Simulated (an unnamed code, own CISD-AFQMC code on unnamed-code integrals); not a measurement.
C2H4NSi, SMILES `C#C[N+][SiH3]` (excited singlet) (charge 1, multiplicity 1). This singlet is an excited state, 0.95 eV above the relaxed triplet at the level B3LYP/cc-pVTZ // B3LYP-D3(BJ)/def2-TZVP (unnamed code).

Cartesian coordinates (Å):
```xyz
8

C      2.1624     1.2957     0.7782
C      1.0347     0.7396     0.2911
N      0.1171     0.0717    -0.0074
Si    -1.2830    -0.9630    -0.5157
H      2.4779     2.3115     0.5469
H     -0.6596    -1.5717    -1.7067
H     -1.4869    -1.8737     0.6166
H     -2.3627    -0.0101    -0.7952
```
Charge +1, spin multiplicity 1.

Frozen-core correlation energies in cc-pVDZ at a geometry from B3LYP-D3(BJ)/def2-TZVP, on an HF energy of -421.05779 Ha (<S^2> = 0.00, restricted and unstable towards unrestricted orbitals). Wave-function levels are from the unnamed code, the walk from an own CISD-AFQMC code on the unnamed code integrals (time step 0.005/Ha, trial state from CCSD amplitudes, largest double 0.09).

```
level    correlation energy (mHa)
-------  ------------------------
MP2                        -471.9
CCSD                       -517.1
CCSD(T)                    -538.6
```

Problem. What correlation energy does phaseless AFQMC give, and where does it lie among these levels?

Solution. -542.9 ± 0.4 mHa (one standard error). AFQMC minus each level: MP2 -71.0 mHa, CCSD -25.8 mHa, CCSD(T) -4.3 mHa.
